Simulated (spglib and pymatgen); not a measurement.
## LiMnRhO4 in Imma

Space group Imma (No. 74); a = 5.735 Å, b = 6.059 Å, c = 8.249 Å, α = β = γ = 90.00°

```tsv
atom	site	symmetry	x	y	z
Li	4e	mm2	0.0000	0.7500	0.1248
Mn	4c	.2/m.	0.2500	0.2500	0.2500
Rh	4b	2/m..	0.0000	0.0000	0.5000
O	8h	m..	0.0000	0.0375	0.2533
O	8i	.m.	0.2654	0.2500	0.0202
```

Problem. List all atoms of the conventional cell.

Solution. 28 atoms, in fractional coordinates:

```tsv
atom	x	y	z
Li	0.0000	0.2500	0.8752
Li	0.0000	0.7500	0.1248
Li	0.5000	0.2500	0.6248
Li	0.5000	0.7500	0.3752
Mn	0.2500	0.2500	0.2500
Mn	0.2500	0.7500	0.7500
Mn	0.7500	0.2500	0.2500
Mn	0.7500	0.7500	0.7500
Rh	0.0000	0.0000	0.5000
Rh	0.0000	0.5000	0.5000
Rh	0.5000	0.0000	0.0000
Rh	0.5000	0.5000	0.0000
O	0.0000	0.0375	0.2533
O	0.0000	0.4625	0.2533
O	0.0000	0.5375	0.7467
O	0.0000	0.9625	0.7467
O	0.5000	0.0375	0.2467
O	0.5000	0.4625	0.2467
O	0.5000	0.5375	0.7533
O	0.5000	0.9625	0.7533
O	0.2346	0.2500	0.4798
O	0.2346	0.7500	0.5202
O	0.2654	0.2500	0.0202
O	0.2654	0.7500	0.9798
O	0.7346	0.2500	0.0202
O	0.7346	0.7500	0.9798
O	0.7654	0.2500	0.4798
O	0.7654	0.7500	0.5202
```

Structure: Materials Project mp-1222353, relaxed with DFT. Worked out with spglib and pymatgen to 0.01 Å.
